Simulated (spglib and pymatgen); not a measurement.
Simulated powder pattern, Cu Kα, λ = 1.54184 Å (kinematic, ideal powder, no thermal factors, no anomalous dispersion; the 14 strongest lines at most, above 1 %, up to 2θ = 90°):

```csv
2θ (°),I/Imax (%)
22.48,100
34.10,28
34.51,50
36.09,21
41.93,30
48.09,28
50.49,14
55.10,15
56.49,23
60.79,9.6
63.88,11
67.65,12
71.82,14
72.77,11
```

**Question.** Pick the candidate that matches the pattern.
(A) LiCrO2, R-3m, hexagonal axes (No. 166), a = b = 2.9193 Å, c = 14.2527 Å, α = β = 90.00°, γ = 120.00°
(B) LuAgO2, R-3m, hexagonal axes (No. 166), a = b = 3.3736 Å, c = 18.5899 Å, α = β = 90.00°, γ = 120.00°
(C) LiLuO2, I4₁/amd, origin choice 1 (No. 141), a = b = 4.3096 Å, c = 9.9560 Å, α = β = γ = 90.00°
(D) LuHO2, P2₁ (No. 4), a = 4.2008 Å, b = 3.5064 Å, c = 5.7691 Å, α = γ = 90.00°, β = 109.32°

**Answer.** C, LiLuO2, I4₁/amd, origin choice 1 (No. 141), a = b = 4.3096 Å, c = 9.9560 Å, α = β = γ = 90.00°

Other candidates: LiCrO2, DFT-relaxed, Materials Project mp-18793; LuAgO2, DFT-relaxed, Materials Project mp-1018025; LuHO2, DFT-relaxed, Materials Project mp-625367.

Structure: Materials Project mp-754605, relaxed with DFT. By spglib and pymatgen, symprec 0.01 Å.
